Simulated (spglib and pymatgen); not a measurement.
# Ca2MnAlO5: one structure

This cell was written in a non-standard basis with a shifted origin.

```
Ca2MnAlO5
1.0
    0.00000     5.61679     0.00000
  -14.84072     5.61679     0.00000
   -7.42036     2.80840     2.67546
Al Ca Mn O
2 4 2 10
Direct
  0.79062   0.26955   0.53765
  0.14416   0.76955   0.53765
  0.54902   0.88115   0.59113
  0.82570   0.60447   0.59113
  0.38576   0.10447   0.59113
  0.10908   0.38115   0.59113
  0.46739   0.48136   0.61403
  0.96739   0.98136   0.61403
  0.86279   0.60199   0.87277
  0.18914   0.79967   0.68027
  0.20662   0.74776   0.11037
  0.74564   0.09681   0.68027
  0.19902   0.24776   0.11037
  0.73576   0.21862   0.11037
  0.72816   0.71862   0.11037
  0.39200   0.59681   0.68027
  0.07199   0.10199   0.87277
  0.54278   0.29967   0.68027
```

**Question.** What is the symmetry of this crystal? Give space group, standard cell and sites.

**Answer.** Orthorhombic, point group mm2, Pearson symbol oI36; the primitive cell holds 18 atoms. Sites, in one of the equivalent choices of origin:

Space group Ima2 (No. 46); a = 14.8407 Å, b = 5.6168 Å, c = 5.3509 Å, α = β = γ = 90.00°

```
atom  site  symmetry       x       y       z
----  ----  --------  ------  ------  ------
Ca      8c         1  0.6117  0.0300  0.0104
Mn      4a       ..2  0.0000  0.0000  0.4990
Al      4b       m..  0.2500  0.4268  0.0372
O       4b       m..  0.2500  0.3546  0.3696
O       8c         1  0.6486  0.0732  0.4659
O       8c         1  0.0146  0.2538  0.2508
```

Coordinates from mp-18907 of the Materials Project (computed, not measured). Worked out with spglib and pymatgen to 0.01 Å.
